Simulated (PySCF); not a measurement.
Gas-phase reaction: 2 SnF3 + 2 SnH2F2 + F2 = 4 SnHF3

Energies from PySCF, thermal terms from the rigid-rotor harmonic-oscillator model, ideal gas at 1 bar. † marks an energy on the PBE0/def2-TZVP geometry and frequencies; other levels use their own. MP2 and CCSD(T) freeze the core. Open shells (unrestricted): SnF3 (multiplicity 2); the rest are closed-shell singlets. Sn: scalar-relativistic def2 core potential, no spin-orbit coupling. SnF3, SnH2F2, SnHF3: computed as isolated molecules; such fragments, hydroxides, amides, oligomers or adducts are transient or little studied in the gas. MP2 isn't extrapolated to the basis-set limit. CCSD(T) isn't extrapolated to the basis-set limit.

| level | ΔH°(298 K), kJ |
|---|---|
| CCSD(T)/def2-SVP† | -772 |
| CCSD(T)/def2-TZVPP† | … |
| MP2/def2-TZVPP† | … |
| PBE/def2-SVP | -683 |
| PBE0/def2-QZVP† | -772 |
| PBE0/def2-TZVP | … |

Q: Complete the blanks.

A: 
- CCSD(T)/def2-TZVPP†, ΔH°(298 K), kJ: -803
- MP2/def2-TZVPP†, ΔH°(298 K), kJ: -839
- PBE0/def2-TZVP, ΔH°(298 K), kJ: -762
